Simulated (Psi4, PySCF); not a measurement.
Two rigid molecules brought together: CH4S ··· Na+ (SMILES CS and [Na+]) (charge +1). Monomers: optimised at B3LYP-D3(BJ) (def2-TZVP), held rigid. Orientation: lowest of the rigid-body minima from ten starts at GFN2-xTB (searched outside a hard wall at short contacts). The monomers approach along the line of their centres of mass (distance R); nothing else relaxes. The shortest distances reach bonding range, where SAPT0 and rigid monomers are unreliable.

Geometry at R = 3.55 Å (first 6 atoms: monomer A):
```
7

C     -0.4978     0.0229    -0.0002
S      1.1929     0.7050     0.0064
H     -1.1693     0.8797     0.0058
H     -0.6860    -0.5762     0.8881
H     -0.6846    -0.5625    -0.8979
H      1.8448    -0.4690    -0.0020
Na     2.0343     2.1901    -2.7772
```

- PBE0/def2-TZVP, counterpoise-corrected (Psi4)
- RKS-B3LYP/6-31G* = restricted B3LYP/6-31G*, spherical d, no counterpoise correction (PySCF)
- SCS-MP2/aug-cc-pVTZ = DF-SCS-MP2/aug-cc-pVTZ, all electrons correlated, counterpoise-corrected in Psi4 1.11
- HF/aug-cc-pVTZ, counterpoise-corrected (Psi4)
- PBE-D3(BJ)/def2-TZVP, counterpoise-corrected (Psi4)

Interaction energies in kJ/mol (negative: bound); R is the distance of the centres of mass, d the S2···Na7 distance.

```
R / Å  d / Å  PBE0/def2-TZVP  RKS-B3LYP/6-31G*  SCS-MP2/aug-cc-pVTZ  HF/aug-cc-pVTZ  PBE-D3(BJ)/def2-TZVP
-----  -----  --------------  ----------------  -------------------  --------------  --------------------
2.96    2.68          -84.33            -87.74               -73.47          -76.41                -90.09
3.15    2.87          -83.27            -87.39               -74.88          -77.63                -89.18
3.32    3.04          -78.44            -82.85               -71.60          -74.06                -84.68
3.55    3.27          -69.60            -74.03               -64.21          -66.26                -77.33
3.72    3.43          -62.66            -66.95               -58.06          -59.87                -71.03
3.93    3.64          -54.45            -58.48               -50.65          -52.23                -62.47
4.25    3.96          -43.50            -47.06               -40.72          -42.05                -50.36
4.52    4.23          -35.98            -39.08               -33.89          -35.09                -41.70
5.06    4.76          -25.06            -27.25               -24.00          -25.00                -28.66
5.76    5.46          -16.64            -18.10               -16.28          -17.09                -18.32
6.75    6.45          -10.48            -11.39               -10.40          -11.00                -10.93
8.07    7.76           -6.52             -6.92                -6.48           -6.90                 -6.55
```

Lowest grid point: PBE0/def2-TZVP -84.33 kJ/mol at R = 2.96 Å; RKS-B3LYP/6-31G* -87.74 kJ/mol at R = 2.96 Å; SCS-MP2/aug-cc-pVTZ -74.88 kJ/mol at R = 3.15 Å; HF/aug-cc-pVTZ -77.63 kJ/mol at R = 3.15 Å; PBE-D3(BJ)/def2-TZVP -90.09 kJ/mol at R = 2.96 Å.
